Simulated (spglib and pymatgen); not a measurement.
Space group R-3, hexagonal axes (No. 148); a = b = 8.1259 Å, c = 21.9928 Å, α = β = 90.00°, γ = 120.00°

```tsv
atom	site	symmetry	x	y	z
Cr	6c	3.	0.0000	0.0000	0.3488
Cr	6c	3.	0.0000	0.0000	0.1438
S	18f	1	0.2905	0.0022	0.2507
O	18f	1	0.1044	0.5804	0.0671
O	18f	1	0.1705	0.2067	0.0889
O	18f	1	0.0080	0.2054	0.1927
O	18f	1	0.2264	0.0851	0.2985
```

**Question.** Which tensor components does the point group allow?

**Answer.** 
| Quantity | Result |
|---|---|
| Point group | -3 |
| Centre of inversion | yes |
| Chiral (Sohncke) group | no |
| Spontaneous polarisation | forbidden |
| Dielectric tensor | 2 independent; non-zero ε11, ε22, ε33 |
| Piezoelectric tensor | all zero |
| Elastic tensor | 7 independent; non-zero C11, C12, C13, C14, C15, C22, C23, C24, C25, C33, C44, C46, C55, C56, C66 |

(Cartesian frame: a along x, b in the xy plane; Voigt indices.)

Coordinates from mp-19361 of the Materials Project (computed, not measured). By spglib and pymatgen, symprec 0.01 Å.
